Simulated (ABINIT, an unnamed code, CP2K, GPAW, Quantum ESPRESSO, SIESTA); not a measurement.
## One structure in several programs: LiAg3 (P1, 4 atoms in the cell)

Self-consistent single point, at a second geometry (lattice scaled by 0.98). First geometry:

```
LiAg3
1.0
   -2.02192     2.02192     4.05030
    2.02192    -2.02192     4.05030
    2.02192     2.02192    -4.05030
Li Ag
1 3
Direct
  0.00600   0.00101   0.98997
  0.74978   0.25491   0.51020
  0.24289   0.75955   0.50727
  0.50133   0.48453   0.99255
```

Shared settings, as the unnamed code writes them: kpoints.mp_grid.grid = 5 5 6; scf.occupations.method = gaussian; scf.occupations.width = 0.02 Ry. Potentials and cutoffs stand in the table.

```csv
code,model,ΔF from the first geometry (meV/atom),pressure (GPa),largest force (eV/Å),cutoff
SIESTA,"GGA PBEsol, numerical atomic orbitals TZP, PseudoDojo PBEsol standard norm-conserving potentials (rewritten from UPF to PSML)",-10.2,1.60,0.421,grid 350 Ry
ABINIT,"PBEsol, norm-conserving pseudopotentials (PseudoDojo nc-sr-04 PBEsol standard)",0.8,2.73,0.399,41 Ha
GPAW,"PBEsol, GPAW PAW datasets PBEsol (made by gpaw-setup)",0.9,2.90,0.395,600 eV
Quantum ESPRESSO,"PBEsol, GBRV 1.5 ultrasoft (PBESOL) pseudopotentials",1.9,1.52,0.376,40 Ry
unnamed code,"PBEsol, PAW files made with PBE",0.9,2.83,0.398,default
CP2K,"PBEsol, GPW, DZVP-MOLOPT-SR-GTH basis, GTH-PBE potentials (GTH_POTENTIALS)",10.5,4.68,0.421,grid 500 Ry
```

For Quantum ESPRESSO (by 1.5 GPa) the energy change implies a higher mean pressure, against the two pressures, than for the other programs: a sign of finite-basis (Pulay) stress.

Size of the force on each atom (eV/Å): Sizes of forces hide their directions.

```tsv
code	Li1	Ag2	Ag3	Ag4
SIESTA	0.307	0.223	0.421	0.395
ABINIT	0.252	0.198	0.399	0.377
GPAW	0.254	0.197	0.395	0.372
Quantum ESPRESSO	0.254	0.198	0.376	0.376
unnamed code	0.251	0.197	0.398	0.376
CP2K	0.259	0.206	0.421	0.400
```

The spread over the programs that give each value: ΔF from the first geometry within 20.7 meV/atom; pressure within 3.16 GPa; largest force within 0.045 eV/Å.

SIESTA and CP2K use small atom-centred bases, whose incompleteness enters pressures, forces and empty levels differently from a plane-wave cutoff. The unnamed code's pressure is given at a fixed set of plane waves, as the other plane-wave codes print theirs; with its correction for the finite basis it is 2.90 GPa. In the pressure, SIESTA (by 1.18), Quantum ESPRESSO (by 1.26) and CP2K (by 1.90) lie more than 1 GPa from the median of the plane-wave programs.

The starting cell comes from a database of computed structures (which also holds hypothetical and non-ambient phases and stackings), without a prior relaxation at this level. Its atoms were displaced at random from the sites of space group no. 139. For this run, on top of that: lattice scaled by 0.98.

Left out of this page: Elk (not drawn, or without a comparable value).

Keys are those of the unnamed code.
